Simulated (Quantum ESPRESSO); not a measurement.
```
CELL_PARAMETERS angstrom
      2.50270    -4.53170     0.00000
      2.50270     4.53170     0.00000
      0.00000     0.00000     8.18727
ATOMIC_POSITIONS crystal
  Si 0.42524 0.75950 0.56264
  Si 0.57476 0.24050 0.06264
  Si 0.75950 0.42524 0.43736
  Si 0.24050 0.57476 0.93736
  O  0.12525 0.64033 0.45157
  O  0.87475 0.35967 0.95157
  O  0.64033 0.12525 0.54843
  O  0.35967 0.87475 0.04843
  O  0.67027 0.32973 0.25000
  O  0.32973 0.67027 0.75000
  O  0.38920 0.38920 0.00000
  O  0.61080 0.61080 0.50000
```
Geometry: a computed entry of the Materials Project; it was not checked against measured cells. It is SiO2 in C222₁; whether this form has been observed was not checked. Stability against distortions was not tested. Forces on the atoms reach 0.14 eV/Å at this level.

A lattice sum over point charges, one formal value an element (Si +4, O -2), with no Sternheimer factor, costs far less than a self-consistent run. Taken along the main axis of each site's self-consistent tensor, it gives:

```tsv
site	V along that axis, point charges (a.u.)
Si (atoms 1, 2, 3, 4)	-0.010
O1 (atoms 5, 6, 7, 8)	0.429
O2 (atoms 9, 10)	0.494
O3 (atoms 11, 12)	0.492
```

**Question.** How do the values of the PAW reconstruction of the field gradient on a scalar-relativistic PBE ground state (a modified build of Quantum ESPRESSO, JTH datasets) compare?

**Answer.** 
```csv
site,"Vzz, PAW (a.u.)",PAW over point charges
Si,0.049,-4.8
O1,0.948,2.2
O2,1.016,2.1
O3,1.013,2.1
```
Along that axis the sign differs on Si.  Cores are frozen. Against all-electron runs on small test molecules, this scheme's |Vzz| missed by −6 % on Si, −2 to +6 % on O.
